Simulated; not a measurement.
The structure below was handed to an optimiser as a first guess. [Si(Me)3(OH)]+, multiplicity 4.

```xyz
15

C     -0.2513     1.2655    -1.2858
Si    -0.1881     0.1131     0.2088
C     -0.9569    -1.5642    -0.1858
C      1.6530    -0.1192     0.7928
O     -1.1050     0.6638     1.4504
H      0.3187     0.7972    -2.1636
H      0.1833     2.2402    -1.0543
H     -1.2844     1.3802    -1.5984
H     -0.9855    -2.2417     0.7166
H     -0.4565    -2.1065    -0.9738
H     -2.0327    -1.4536    -0.4865
H      2.2473    -0.5633     0.0216
H      2.0734     0.8469     1.1024
H      1.7155    -0.7806     1.6302
H     -0.9308     1.5222     1.8254
```
Charge +1, spin multiplicity 4.

Level of theory: B3LYP (VWN5)/def2-TZVP, unrestricted.

After 47 energy evaluations the energy has fallen by 104.1 kcal/mol and it ends as a complex of C2H7OSi + CH3 (closest contact C1···H11 2.7 Å, total charge +1). Against the intended bonding: No longer counted as bonds: C1–Si2 (1.89 → 4.02 Å). The end point (C1): minimum of the loosely bound pieces.

Final geometry:
```xyz
15

C     -1.5176     1.6041    -2.3721
Si     0.7167     0.3098     0.7133
C     -0.0638    -1.2256    -0.4466
C      1.7562    -0.9161     1.8635
O     -0.5440     0.8340     1.5738
H     -1.3102     0.9602    -3.2153
H     -0.8838     2.4629    -2.2001
H     -2.4833     1.5489    -1.8897
H     -0.7045    -1.8050     0.2120
H      0.7829    -1.7566    -0.8697
H     -0.5855    -0.5440    -1.1294
H      2.5102    -1.4135     1.2600
H      2.1831    -0.1844     2.5572
H      1.0606    -1.5988     2.3472
H     -0.9169     1.7241     1.5959
```

At this level the state lies 92.2 kcal/mol above the end found at multiplicity 2. At the end point <S²> = 3.76. Which piece holds the charge and spin is not read from the run. Distances between the pieces and their soft modes are only loosely converged. Bonds are judged by distance (1.2 times the sum of covalent radii, 1.32 for bridging hydrogen, 1.5 where pieces are held stiffly; atoms across a flat four-ring of two O, N, S or halogen bridges, and doubly bridged s-block atoms, are not joined).
